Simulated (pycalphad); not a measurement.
All values are pycalphad results on the COST 507 light-alloy database (1999) (1 atm), not direct measurements. These are 1990s assessments: newer ones move some temperatures and phases. Diffusion is slow at the low end, where real alloys seldom reach equilibrium.

Q: How does the equilibrium phase assembly of Ti-38.58Al (wt.%) change on cooling from 2600 K to 500 K?

A: 
```
T (K)      phases above     phases below
------  ---------------  ---------------
1757.8           LIQUID  HCP_A3 + LIQUID
1716.7  HCP_A3 + LIQUID    ALTI + HCP_A3
1671.1    ALTI + HCP_A3             ALTI
```
Changes were sought between steps of 75 K, so a narrower field can be missed.

Database names, with the compositions (at.%) that they take in these runs: ALTI: Al 53 Ti 46. HCP_A3 is hcp.
